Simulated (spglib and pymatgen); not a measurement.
Space group P2₁/m (No. 11); a = 9.9804 Å, b = 4.0943 Å, c = 13.0686 Å, α = 90.00°, β = 105.06°, γ = 90.00°

| atom | site | symmetry | x | y | z |
|---|---|---|---|---|---|
| Y | 2e | m | 0.4555 | 0.7500 | 0.1268 |
| Y | 2e | m | 0.0394 | 0.2500 | 0.8792 |
| Y | 2e | m | 0.8817 | 0.2500 | 0.3618 |
| Y | 2e | m | 0.3765 | 0.2500 | 0.3860 |
| Se | 2e | m | 0.2425 | 0.7500 | 0.2346 |
| Se | 2e | m | 0.6715 | 0.7500 | 0.0186 |
| Se | 2e | m | 0.5853 | 0.2500 | 0.2701 |
| Se | 2e | m | 0.1603 | 0.2500 | 0.4878 |
| F | 2e | m | 0.1002 | 0.2500 | 0.7091 |
| F | 2e | m | 0.5518 | 0.2500 | 0.5438 |
| F | 2e | m | 0.9321 | 0.2500 | 0.2033 |
| F | 2e | m | 0.9848 | 0.2500 | 0.0393 |

**Question.** Expand the sites to the full conventional cell.

**Answer.** 24 atoms, in fractional coordinates:

```csv
atom,x,y,z
Y,0.4555,0.7500,0.1268
Y,0.5445,0.2500,0.8732
Y,0.0394,0.2500,0.8792
Y,0.9606,0.7500,0.1208
Y,0.1183,0.7500,0.6382
Y,0.8817,0.2500,0.3618
Y,0.3765,0.2500,0.3860
Y,0.6235,0.7500,0.6140
Se,0.2425,0.7500,0.2346
Se,0.7575,0.2500,0.7654
Se,0.3285,0.2500,0.9814
Se,0.6715,0.7500,0.0186
Se,0.4147,0.7500,0.7299
Se,0.5853,0.2500,0.2701
Se,0.1603,0.2500,0.4878
Se,0.8397,0.7500,0.5122
F,0.1002,0.2500,0.7091
F,0.8998,0.7500,0.2909
F,0.4482,0.7500,0.4562
F,0.5518,0.2500,0.5438
F,0.0679,0.7500,0.7967
F,0.9321,0.2500,0.2033
F,0.0152,0.7500,0.9607
F,0.9848,0.2500,0.0393
```

The structure is the DFT-relaxed one (GGA, GGA+U or r2SCAN) of Materials Project entry mp-696195. Analysis: spglib and pymatgen, 0.01 Å.
